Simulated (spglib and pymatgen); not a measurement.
Space group P2/m (No. 10); a = 6.907 Å, b = 4.339 Å, c = 7.494 Å, α = γ = 90.00°, β = 91.03°

```json
[
 {"atom": "Y", "site": "1a", "symmetry": "2/m", "x": "0.0000", "y": "0.0000", "z": "0.0000"},
 {"atom": "Y", "site": "1f", "symmetry": "2/m", "x": "0.0000", "y": "0.5000", "z": "0.5000"},
 {"atom": "Cu", "site": "2n", "symmetry": "m", "x": "0.6458", "y": "0.5000", "z": "0.1598"},
 {"atom": "Te", "site": "2m", "symmetry": "m", "x": "0.2630", "y": "0.0000", "z": "0.6666"},
 {"atom": "Te", "site": "2n", "symmetry": "m", "x": "0.2607", "y": "0.5000", "z": "0.1748"}
]
```

List the spots of the zero-order Laue zone for the beam along [112].

one of each Friedel pair, out to 0.95 1/Å (kinematic intensities, thin crystal, no double diffraction; above 0.5 % of the strongest):

| hkl | g (1/Å) | d (Å) | I (%) |
|---|---|---|---|
| 1 -1 0 | 0.272 | 3.674 | 4.5 |
| 1 1 -1 | 0.302 | 3.311 | 4.9 |
| 2 0 -1 | 0.317 | 3.158 | 7.5 |
| 0 2 -1 | 0.480 | 2.084 | 1.4 |
| 3 -1 -1 | 0.507 | 1.971 | 100 |
| 2 -2 0 | 0.544 | 1.837 | 32 |
| 3 1 -2 | 0.556 | 1.799 | 2.3 |
| 2 2 -2 | 0.604 | 1.656 | 69 |
| 1 -3 1 | 0.719 | 1.390 | 57 |
| 4 -2 -1 | 0.750 | 1.333 | 3.4 |
| 1 3 -2 | 0.754 | 1.326 | 1.0 |
| 5 -1 -2 | 0.801 | 1.248 | 1.8 |
| 3 -3 0 | 0.817 | 1.225 | 2.0 |
| 4 2 -3 | 0.837 | 1.195 | 1.4 |
| 3 3 -3 | 0.906 | 1.104 | 16 |
| 6 0 -3 | 0.950 | 1.053 | 0.8 |

The structure is the DFT-relaxed one (GGA, GGA+U or r2SCAN) of Materials Project entry mp-945184. By spglib and pymatgen, symprec 0.01 Å.
